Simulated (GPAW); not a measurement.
GPAW 25.7.0, DFT, PBE, plane waves, PAW datasets of gpaw-data 1.0.1: wurtzite GaN, atoms displaced (Ga36N36), 72 atoms. Basis and mesh were picked for this test and aren't claimed converged.

```json
{
  "cell": "9.57, 9.57, 10.37 Å; 90, 90, 120°",
  "distance_to_the_nearest_atom": "1.83 to 1.95 Å",
  "task": "scf",
  "mode.name": "pw",
  "mode.ecut": "500 eV",
  "xc": "PBE",
  "k mesh": "1×1×1",
  "kpts.gamma": "true",
  "occupations.name": "fermi-dirac",
  "occupations.width": "0.001 eV",
  "convergence.density (electrons an electron)": "1e-05",
  "maxiter": "150",
  "parallel.kpt": "1",
  "parallel.sl_auto": "true",
  "eigensolver.name": "dav (default)",
  "eigensolver.niter": "2 (default)",
  "mixer.backend": "pulay (default)",
  "mixer.method": "separate (default)",
  "mixer.beta": "0.05 (default)",
  "mixer.nmaxold": "5 (default)",
  "mixer.weight": "50 (default)",
  "convergence.eigenstates (eV² an electron)": "4e-08 (default)",
  "convergence.energy (eV an electron)": "0.0005 (default)",
  "k-points after symmetry": "1",
  "bands": "177",
  "electrons": "288",
  "plane_waves": "20947",
  "coarse_grid": "50*50*54",
  "symmetry_operations": "1"
}
```

Machine: one whole node, AMD EPYC (Zen 5), 96 cores on 1 socket, no SMT, 12 L3 cache groups.

Each time is the median wall time of two to five repeats, run one at a time on the otherwise empty machine; start-up is included. Unless noted, each process is bound to its own block of adjacent cores. Build: conda-forge: Open MPI, OpenMP, OpenBLAS, FFTW, ScaLAPACK, ELPA. Other compilers and libraries give other times. Scratch files lie in a memory file system.

Measured:

```
cores                                                                             layout  wall time
-----  ---------------------------------------------------------------------------------  ---------
2        2 ranks, parallel.band = 1, parallel.domain = 2, parallel.augment_grids = false     56.8 s
4        4 ranks, parallel.band = 1, parallel.domain = 4, parallel.augment_grids = false     35.0 s
8        8 ranks, parallel.band = 1, parallel.domain = 8, parallel.augment_grids = false     25.6 s
16     16 ranks, parallel.band = 1, parallel.domain = 16, parallel.augment_grids = false     16.0 s
32     32 ranks, parallel.band = 1, parallel.domain = 32, parallel.augment_grids = false     10.3 s
48     48 ranks, parallel.band = 1, parallel.domain = 48, parallel.augment_grids = false     9.81 s
```

**Question.** Take a serial part s and a parallel part w, T = s + w/p on p cores. What does the fit give for 24 ranks, parallel.band = 1, parallel.domain = 24, parallel.augment_grids = false and for 64 ranks, parallel.band = 2, parallel.domain = 32, parallel.augment_grids = true, and what is measured?

**Answer.** A fit of relative deviations gives s = 7.75 s and w = 109 core-seconds; it misses the rows shown by at most 20 %.

```tsv
cores	layout	fit	measured	measured against fit
24	24 ranks, parallel.band = 1, parallel.domain = 24, parallel.augment_grids = false	12.3 s	12.6 s	+2 %
64	64 ranks, parallel.band = 2, parallel.domain = 32, parallel.augment_grids = true	9.45 s	11.8 s	+25 %
```

The fit holds no term that grows with the count of cores, while building and mixing the density (Density) rises from 1.5 s on 48 cores to 2.4 s on 64.

Efficiency, counted from 2 cores, stays above one half up to 8 cores and is 44 % at 16. The shortest time, 9.8 s, comes at 48 cores (32: level within 8 % or the scatter of repeats); at 96 the run, laid out as 96 ranks, parallel.band = 2, parallel.domain = 48, parallel.augment_grids = true, is slower again (14 s). The share that grows most is that of start and exit outside the program's clock: from 1.8 % of the time on 2 cores to 12 % on 96. The largest part on 96 cores, the band solver (Davidson, Orthonormalize), takes 18 s on 2 and 4.4 s there.
